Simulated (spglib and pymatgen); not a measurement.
**Co3Si in P6₃/mmc**

Space group P6₃/mmc (No. 194); a = 4.976 Å, b = 4.976 Å, c = 3.973 Å, α = 90.00°, β = 90.00°, γ = 120.00°

```
atom  site  symmetry       x       y       z
----  ----  --------  ------  ------  ------
Co      6h       mm2  0.3350  0.1675  0.2500
Si      2c      -6m2  0.3333  0.6667  0.2500
```

The cell is strained by +2 % along [110]; perpendicular directions and fractional coordinates are kept.

Task: Which space group has the crystal after this change?

Result: Orthorhombic, point group mmm (order 8, from 24), Pearson symbol oS16. (No energy is implied.) Sites in one of the equivalent settings:

Space group Cmcm (No. 63); a = 5.076 Å, b = 8.619 Å, c = 3.973 Å, α = β = γ = 90.00°

```tsv
atom	site	symmetry	x	y	z
Co	8g	..m	0.2488	0.4163	0.2500
Co	4c	m2m	0.0000	0.1675	0.2500
Si	4c	m2m	0.0000	0.6667	0.2500
```

The structure is the DFT-relaxed one (GGA, GGA+U or r2SCAN) of Materials Project entry mp-1079393. Worked out with spglib and pymatgen to 0.01 Å.
